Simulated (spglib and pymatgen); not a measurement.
# Ba3SiS5 structure problem

An unreduced description of a crystal follows.

```
CELL_PARAMETERS angstrom
     -1.17968     0.65213   -12.81003
      7.79245   -10.47302    -7.10178
     -6.93821    -0.75449    -6.50032
ATOMIC_POSITIONS crystal
  Ba 0.36154 0.27076 0.21514
  Ba 0.72552 0.40678 0.88996
  Ba 0.21269 0.61038 0.13339
  Ba 0.87936 0.90678 0.73612
  Ba 0.02821 0.56716 0.81787
  Ba 0.25591 0.06716 0.59017
  Ba 0.36154 0.27076 0.75394
  Ba 0.98499 0.11038 0.36109
  Ba 0.72552 0.40678 0.35116
  Ba 0.51538 0.77076 0.06130
  Ba 0.87936 0.90678 0.19732
  Ba 0.51538 0.77076 0.60010
  S  0.53776 0.35440 0.80832
  S  0.04192 0.31773 0.30416
  S  0.19898 0.85981 0.64710
  S  0.70314 0.82314 0.14294
  S  0.60097 0.09479 0.24511
  S  0.36104 0.03336 0.16894
  S  0.63993 0.08275 0.70615
  S  0.25022 0.64418 0.41196
  S  0.99068 0.53336 0.17150
  S  0.62789 0.59479 0.21819
  S  0.06902 0.32314 0.77706
  S  0.74106 0.81773 0.60502
  S  0.49984 0.35981 0.34624
  S  0.99068 0.53336 0.53930
  S  0.61301 0.58275 0.73307
  S  0.25022 0.64418 0.77976
  S  0.17188 0.85440 0.17420
  S  0.87986 0.14418 0.15012
  S  0.87986 0.14418 0.78232
  S  0.36104 0.03336 0.80114
  Si 0.32927 0.68599 0.51681
  Si 0.52371 0.99155 0.82237
  Si 0.71719 0.18599 0.12889
  Si 0.91163 0.49155 0.43445
```

**Question.** Reduce this cell to its standard setting and name the space group.

**Answer.** Orthorhombic, point group mmm, Pearson symbol oP36; the primitive cell holds 36 atoms. Sites, in one of the equivalent choices of origin:

Space group Pnma (No. 62); a = 12.078 Å, b = 9.537 Å, c = 8.657 Å, α = β = γ = 90.00°

```csv
atom,site,symmetry,x,y,z
Ba,4c,.m.,0.4784,0.2500,0.1139
Ba,8d,1,0.1820,0.5194,0.0769
Si,4c,.m.,0.0972,0.2500,0.8060
S,4c,.m.,0.2344,0.2500,0.3171
S,4c,.m.,0.0060,0.2500,0.0135
S,4c,.m.,0.2290,0.7500,0.3496
S,8d,1,0.0554,0.0661,0.6852
```

Structure: Materials Project mp-27805, relaxed with DFT. By spglib and pymatgen, symprec 0.01 Å.
